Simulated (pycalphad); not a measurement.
CALPHAD calculation (pycalphad, COST 507 light-alloy database (1999)), 1 atm. The data set is of 1999 and partly superseded. Amounts are mole fractions of atoms.

Problem. Compare equilibrium and Scheil-Gulliver solidification of Al-44.42Zn (wt.%).

Solution. Both start at the liquidus, 851 K. In full equilibrium the last liquid goes at 758 K (range 93 K), and at 750 K the alloy holds FCC_A1. With no diffusion in the solid (Scheil-Gulliver, steps of 2 K) the liquid lasts to an invariant point at 654 K (range 197 K), where the last 0.09 of it freezes; the solid then holds FCC_A1 0.93, HCP_ZN 0.07.

```
last step ahead of the change, T (K)  liquid left there  liquid composition there (wt.%)  solids forming below it
------------------------------------  -----------------  -------------------------------  -----------------------
851                                                1.00                          44.4 Zn                   FCC_A1
654                                                0.09                          94.8 Zn          FCC_A1 + HCP_ZN
```
Solids once formed stay as they are in this model, so peritectic reactions do not proceed; the changes are located to one step.

FCC_A1 is fcc; HCP_ZN is hcp (Zn).
